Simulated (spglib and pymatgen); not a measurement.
**La5NiPb3 structure problem**

```
CELL_PARAMETERS angstrom
      9.64884     0.00000     0.00000
     -4.82442     8.35614     0.00000
      0.00000     0.00000     7.19515
ATOMIC_POSITIONS crystal
  La 0.00000 0.76182 0.75000
  La 0.00000 0.23818 0.25000
  La 0.23818 0.00000 0.25000
  La 0.76182 0.00000 0.75000
  La 0.23818 0.23818 0.75000
  La 0.76182 0.76182 0.25000
  La 0.66667 0.33333 0.50000
  La 0.33333 0.66667 0.50000
  La 0.33333 0.66667 0.00000
  La 0.66667 0.33333 0.00000
  Ni 0.00000 0.00000 0.50000
  Ni 0.00000 0.00000 0.00000
  Pb 0.00000 0.40203 0.75000
  Pb 0.00000 0.59797 0.25000
  Pb 0.59797 0.00000 0.25000
  Pb 0.40203 0.00000 0.75000
  Pb 0.59797 0.59797 0.75000
  Pb 0.40203 0.40203 0.25000
```

Write the same structure as an XYZ file.


```xyz
18
Lattice="9.6488 0.0000 0.0000 -4.8244 8.3561 0.0000 0.0000 0.0000 7.1951" Properties=species:S:1:pos:R:3 pbc="T T T"
La    -3.6753     6.3659     5.3964
La    -1.1491     1.9903     1.7988
La     2.2982     0.0000     1.7988
La     7.3507     0.0000     5.3964
La     1.1491     1.9903     5.3964
La     3.6753     6.3659     1.7988
La     4.8244     2.7854     3.5976
La     0.0000     5.5708     3.5976
La     0.0000     5.5708     0.0000
La     4.8244     2.7854     0.0000
Ni     0.0000     0.0000     3.5976
Ni     0.0000     0.0000     0.0000
Pb    -1.9396     3.3594     5.3964
Pb    -2.8849     4.9967     1.7988
Pb     5.7697     0.0000     1.7988
Pb     3.8791     0.0000     5.3964
Pb     2.8849     4.9967     5.3964
Pb     1.9396     3.3594     1.7988
```

Structure: Materials Project mp-542804, relaxed with DFT. Analysis: spglib and pymatgen, 0.01 Å.
